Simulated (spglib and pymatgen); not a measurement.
Dy5Zr3(Ni4As3)4: a form to analyse

An unreduced description of a crystal follows.

```xyz
36
Lattice="0.0000 0.0000 3.9041 6.3575 -11.0116 3.9041 12.7151 0.0000 3.9041" Properties=species:S:1:pos:R:3 pbc="T T T"
As    11.5714    -6.9568     5.1413
As    11.0768   -10.7888     9.0454
As     8.0055    -8.4444     5.1413
As     4.9914    -7.0184     3.1892
As    11.5714    -3.1622     5.1413
As    14.3191    -8.9675     7.0934
As     8.0055    -1.6745     5.1413
As     8.3729    -5.0595     7.0934
As     4.9914    -3.1005     3.1892
As    17.4343   -10.3417     9.0454
As    14.3134    -5.0595     7.0934
As     1.6041    -1.1515     3.1892
Dy     6.1834    -5.0595     5.1413
Dy    10.2178    -1.3890     7.0934
Dy    10.2179    -8.7301     7.0934
Dy    15.4139    -7.0713     9.0454
Dy     2.6988    -3.0477     5.1413
Ni    12.9656    -3.0488     7.0934
Ni     7.4066    -2.9387     3.1892
Ni    16.6390    -9.1910     7.0934
Ni     3.9239    -0.9279     3.1892
Ni     3.8604    -5.0595     3.1892
Ni     7.4066    -7.1803     7.0934
Ni    12.7425    -1.0854     5.1413
Ni     9.2185    -3.7271     5.1413
Ni    15.0503   -10.3660     9.0454
Ni     8.6927   -10.7646     5.1413
Ni     5.6182    -8.1042     5.1413
Ni    12.9656    -7.0702     7.0934
Ni     5.6182    -2.0148     5.1413
Ni     9.2185    -6.3919     5.1413
Ni    12.7425    -9.0336     9.0454
Ni    13.0597    -5.0595     5.1413
Zr     6.6424    -9.8781     7.0934
Zr     6.6424    -0.2408     3.1892
Zr    11.0113    -5.0595     7.0934
```

Determine the space group and list the independent atoms.

Hexagonal, point group -6m2, Pearson symbol hP36; the primitive cell holds 36 atoms. Sites, in one of the equivalent choices of origin:

Space group P-62m (No. 189); a = b = 12.7151 Å, c = 3.9041 Å, α = β = 90.00°, γ = 120.00°

```
atom  site  symmetry       x       y       z
----  ----  --------  ------  ------  ------
Dy      3g       m2m  0.8173  0.8173  0.5000
Dy      2c      -6..  0.3333  0.6667  0.0000
Zr      3f       m2m  0.0000  0.5624  0.0000
Ni      3g       m2m  0.2765  0.2765  0.5000
Ni      6j       m..  0.1926  0.3752  0.0000
Ni      6k       m..  0.1210  0.4819  0.5000
Ni      1a      -62m  0.0000  0.0000  0.0000
As      3f       m2m  0.1779  0.1779  0.0000
As      6k       m..  0.3074  0.4797  0.5000
As      3f       m2m  0.0000  0.3549  0.0000
```

The structure is the DFT-relaxed one (GGA, GGA+U or r2SCAN) of Materials Project entry mp-1198172. (spglib and pymatgen; tolerance 0.01 Å.)
